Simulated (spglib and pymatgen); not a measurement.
YAl$_{3}$ is modelled in the cubic space group Pm-3m (No. 221), the Cu3Au type structure, Pearson symbol cP4. Cell: a = b = c = 4.240 Å, α = β = γ = 90.00°. Y on 1a sees 12 Al at 2.998 Å and 6 Y at 4.240 Å. Al on 3c has 8 Al at 2.998 Å and 4 Y at 2.998 Å (cuboctahedral). (Neighbours: up to the widest gap in distance over summed covalent radii, below 1.35, at either atom.)

### Question
List the strongest reflections for Mo Kα radiation (λ = 0.71073 Å).

### Answer
Simulated powder pattern, Mo Kα, λ = 0.71073 Å (kinematic, ideal powder, no thermal factors, no anomalous dispersion; the 30 strongest lines at most, above 1 %, up to 2θ = 45°):

```
2θ (°)  I/Imax (%)          hkl
------  ----------  -----------
9.62            39        (100)
13.61           34        (110)
16.69          100        (111)
19.30           51        (200)
21.60           20        (210)
23.69           16        (211)
27.43           36        (220)
29.12           11  (221)+(300)
30.74          7.1        (310)
32.28           44        (311)
33.76           13        (222)
35.18          4.7        (320)
36.55          8.4        (321)
39.18          5.6        (400)
40.43          6.1  (410)+(322)
41.66          4.2  (411)+(330)
42.86           16        (331)
44.03           15        (420)
```

The structure is the DFT-relaxed one (GGA, GGA+U or r2SCAN) of Materials Project entry mp-11231. By spglib and pymatgen, symprec 0.01 Å.
